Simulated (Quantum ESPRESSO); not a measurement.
Rb2TiCl6, space group I4/mmm (No. 139):

```
CELL_PARAMETERS angstrom
      0.00000     4.94648     5.09637
      4.94648     0.00000     5.09637
      4.94648     4.94648     0.00000
ATOMIC_POSITIONS crystal
  Rb 0.25000 0.25000 0.25000
  Rb 0.75000 0.75000 0.75000
  Ti 0.00000 0.00000 0.00000
  Cl 0.76796 0.76796 0.23204
  Cl 0.23204 0.23204 0.76796
  Cl 0.23784 0.76216 0.76216
  Cl 0.76216 0.23784 0.23784
  Cl 0.76216 0.23784 0.76216
  Cl 0.23784 0.76216 0.23784
```
The cell was made here from a computed Materials Project entry: strained by +2 % along the cube axis and by -1 % across it, atoms relaxed (PBE without dispersion, pw.x of a modified build of Quantum ESPRESSO, symmetry kept). The parent is Rb2TiCl6 in Fm-3m; whether this form has been observed was not checked. Stability against distortions was not tested. The run has no spin polarisation.

```json
[
 {"site": "Rb", "Wyckoff letter": "d", "site symmetry": "-4m2"},
 {"site": "Ti", "Wyckoff letter": "a", "site symmetry": "4/mmm"},
 {"site": "Cl1", "Wyckoff letter": "e", "site symmetry": "4mm"},
 {"site": "Cl2", "Wyckoff letter": "h", "site symmetry": "m2m"}
]
```

Cores are frozen. Against all-electron runs on small test molecules, this scheme's |Vzz| missed by −3 to −9 % on Cl. Ti had no test against all-electron runs.

Question: Where does symmetry force the field gradient to vanish or to be axial, and what does the PAW reconstruction of the field gradient on a scalar-relativistic PBE ground state (Quantum ESPRESSO, JTH datasets) give?

Answer: 
```tsv
site	by symmetry	Vzz (a.u.)	η_Q
Rb	axial, η = 0 (an axis of order 3 or more)	under 0.02	–
Ti	axial, η = 0 (an axis of order 3 or more)	0.057	0.00
Cl1	axial, η = 0 (an axis of order 3 or more)	0.764	0.00
Cl2	η is free	0.738	0.08
```
